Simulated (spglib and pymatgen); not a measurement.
The cell below is in an arbitrary setting: basis, origin, orientation and order of atoms are not standard.

```
CELL_PARAMETERS angstrom
      8.32512    -4.80651     7.35204
      4.16256     2.40326     7.35204
     -4.16256     2.40326     7.35204
ATOMIC_POSITIONS crystal
  Cd 0.16474 0.32864 0.62518
  Fe 0.31167 0.32864 0.91905
  Fe 0.01781 0.32864 0.33131
  O  0.65104 0.38304 0.29398
  O  0.41294 0.96844 0.98568
  O  0.96934 0.53184 0.04068
  O  0.27674 0.10434 0.48898
  O  0.67844 0.27424 0.95638
  O  0.27704 0.46454 0.62548
  O  0.55384 0.13494 0.00648
  O  0.00624 0.96124 0.24078
  O  0.63884 0.62864 0.94078
  O  0.32324 0.69604 0.00958
  O  0.98224 0.02484 0.90198
  O  0.91654 0.68884 0.26468
  O  0.77564 0.52234 0.24388
  O  0.69064 0.02864 0.30958
  O  0.93884 0.39604 0.87338
  O  0.62404 0.68684 0.59818
  O  0.05244 0.19274 0.62488
  O  0.39064 0.26124 0.37698
  O  0.05274 0.55294 0.76138
  O  0.34724 0.63244 0.34838
  O  0.36014 0.12544 0.20968
  O  0.70544 0.97044 0.65218
  O  0.15694 0.72554 0.81278
  O  0.17254 0.93174 0.43758
  P  0.91914 0.61214 0.83598
  P  0.20264 0.74714 0.41748
  P  0.12684 0.91014 0.83288
  P  0.70834 0.03064 0.13088
  P  0.41034 0.04514 0.41438
  P  0.62114 0.62664 0.11948
  Sb 0.81171 0.32864 0.91911
  Sb 0.51777 0.32864 0.33125
```

Question: What is the symmetry of this crystal? Give space group, standard cell and sites.

Answer: Trigonal, point group -3, Pearson symbol hR35; the primitive cell holds 35 atoms. Sites, in one of the equivalent choices of origin:

Space group R-3, hexagonal axes (No. 148); a = 8.3251 Å, b = 8.3251 Å, c = 22.0561 Å, α = 90.00°, β = 90.00°, γ = 120.00°

```
atom  site  symmetry       x       y       z
----  ----  --------  ------  ------  ------
Cd      3a       -3.  0.0000  0.0000  0.0000
Fe      6c        3.  0.0000  0.0000  0.1469
Sb      6c        3.  0.0000  0.0000  0.3530
P      18f         1  0.2932  0.0048  0.2504
O      18f         1  0.2225  0.0775  0.3034
O      18f         1  0.1375  0.2207  0.4032
O      18f         1  0.0032  0.2000  0.1922
O      18f         1  0.1654  0.1948  0.0828
```

Structure: Materials Project mp-703231, relaxed with DFT. By spglib and pymatgen, symprec 0.01 Å.
